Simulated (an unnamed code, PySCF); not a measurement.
C₄H₁₁Ge, charge +1, singlet, geometry from GFN2-xTB (a state made from the parent by changing its charge). Base run: PBE/STO-3G in PySCF.

PySCF was given this input:
```python
from pyscf import gto, scf, dft

mol = gto.M(
    atom='''
C    -1.02702939    1.11694909   -1.27117186
C    -0.85888440   -0.09061558   -0.36669779
C    -0.82800152   -1.39229470   -1.14064660
C    -1.81361696   -0.08740690    0.80745059
Ge    1.10105706    0.10855219    0.48245816
H    -2.00154188    1.05328208   -1.75530298
H    -0.99496567    2.05101403   -0.70911768
H    -0.26920108    1.14102867   -2.05610305
H    -0.71366321   -2.25287965   -0.48084348
H    -1.76878895   -1.50543402   -1.67844491
H    -0.02588732   -1.39774054   -1.88321167
H    -1.66822110   -0.95779297    1.44870377
H    -1.71169510    0.82161195    1.40515435
H    -2.83621088   -0.11747452    0.43276903
H     1.47959219    0.68545858    1.88359340
H     2.44195085   -0.27453491   -0.21946383
''',
    basis='sto-3g',
    charge=1,
    verbose=4,
)

mf = dft.RKS(mol)
mf.xc = 'pbe'
mf.kernel()
```

The same geometry, method and basis name were run in the unnamed code and PySCF, at each program's defaults and at the settings that a row names. The base is PySCF at its defaults. Differences at the defaults can come from grids, fitting, cores and function types together.

```
code and settings                                                               ΔE vs base (µEh)  basis functions       E (Eh)  SCF cycles
------------------------------------------------------------------------------  ----------------  ---------------  -----------  ----------
PySCF, defaults (exact integrals, its default grid, spherical functions)                     0.0               49  -2209.34068          10
unnamed code, defaults (factorised integrals, its default grid, spherical functions)             -20.6               49  -2209.34070           -
PySCF, density fitting with def2-universal-jkfit                                           -3214               49  -2209.34390          10
PySCF, fine grid                                                                           -18.8               49  -2209.34070          10
unnamed code, high accuracy                                                                      -19.4               49  -2209.34070           -
```
